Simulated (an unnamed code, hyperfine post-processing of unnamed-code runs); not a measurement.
# A contact shift by hand: 7Li in Li2MnF4

A spin-polarised calculation (DFT, PBE+U, plane-wave PAW, default files (PAW set soft_2), collinear spin, scalar-relativistic; the unnamed code) with all Mn moments parallel (S = 2.5 each) puts a spin density ρ↑ − ρ↓ of 0.002463 e/Å³, counted along the moments, at one Li nucleus (4 Mn through links of 115° (4)). Take g = 2, spin-only moments and Θ = 0 K (a pure Curie law); γ/2π of 7Li is 16.5483 MHz/T.

**Task.** Find the contact field, the hyperfine constant and the contact shift at 340 K and 360 K, supposing that the crystal is a paramagnet with these local moments at both.

1. A spin density ρ_s carries a moment density μB ρ_s, and the contact field is B_c = (2μ₀/3) μB ρ_s. For 1 e/Å³ that is 7.769 T, so B_c = 0.01914 T.

2. With H = A S·I summed over the ions, A = γB_c/(2πS) = 16.5483 × 0.01914 / 2.5 = 0.127 MHz.

3. In a field B0 the paramagnet reaches only a fraction of saturation, M/M_sat = g μB (S + 1) B0 / [3 k_B (T − Θ)]. At 340 K this is 4.6098e-03 per tesla, or 1.08 % at 2.35 T.

4. The shift is that fraction of B_c over B0, so B0 drops out: δ = 0.01914 × 4.6098e-03 × 10⁶ = 88 ppm at 340 K.

5. At 360 K it scales by (340 − Θ)/(360 − Θ) = 0.944, to 83 ppm.

6. The sign says that the spin at the nucleus is parallel to the Mn moments, as where half-filled orbitals delocalise onto the site. Orbital and pseudocontact parts are not included.

Wall times in the study that this comes from, which may hold more runs than are used here (unnamed code, Li2MnF4, 14 atoms), all on 4 threads of Arm Neoverse V2, shared host:

| run | level | k-mesh | cutoff | runs | wall time |
| --- | --- | --- | --- | --- | --- |
| SCF and fields at the nuclei | PBE+U, spin-polarised | 3×5×4 | 420 eV | 3 | 9.1 to 20 s each |
| SCF and fields at the nuclei | r2SCAN, spin-polarised | 3×5×4 | 500 eV | 1 | 39 s |
| SCF and fields at the nuclei | PBE+U, spin-polarised | 3×5×4 | 1500 eV | 1 | 87 s |
| SCF and fields at the nuclei | HSE06, spin-polarised | 2×3×3 | 420 eV | 1 | 84 s |
| SCF and fields at the nuclei (altered settings) | PBE+U, spin-polarised | 3×5×4 | 420 eV | 1 | 16 s |

[Hosts, paths, dates, database ids (printed as entryN), source tags and the programs' standing remarks are cut or masked in the printed files.]
